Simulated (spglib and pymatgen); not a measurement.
Space group R-3m, hexagonal axes (No. 166); a = b = 5.5112 Å, c = 33.4849 Å, α = β = 90.00°, γ = 120.00°

```tsv
atom	site	symmetry	x	y	z
Y	6c	3m	0.0000	0.0000	0.0511
Y	6c	3m	0.0000	0.0000	0.1488
Si	6c	3m	0.0000	0.0000	0.2783
Si	3b	-3m	0.0000	0.0000	0.5000
Si	6c	3m	0.0000	0.0000	0.3882
Rh	18h	.m	0.0008	0.5004	0.1081
Rh	9e	.2/m	0.0000	0.5000	0.0000
```

Q: Do the factor-group analysis of the Γ-point phonons.

A: Point group -3m, 18 atoms in the primitive cell, 54 modes. Γ = 6A1g + A2g + 7Eg + 2A1u + 9A2u + 11Eu. Acoustic: A2u + Eu. IR active: 8A2u + 10Eu. Raman active: 6A1g + 7Eg. Silent: A2g + 2A1u. (Labels as in phonopy's character tables, standard setting.)

Structure: Materials Project mp-569280, relaxed with DFT. Worked out with spglib and pymatgen to 0.01 Å.
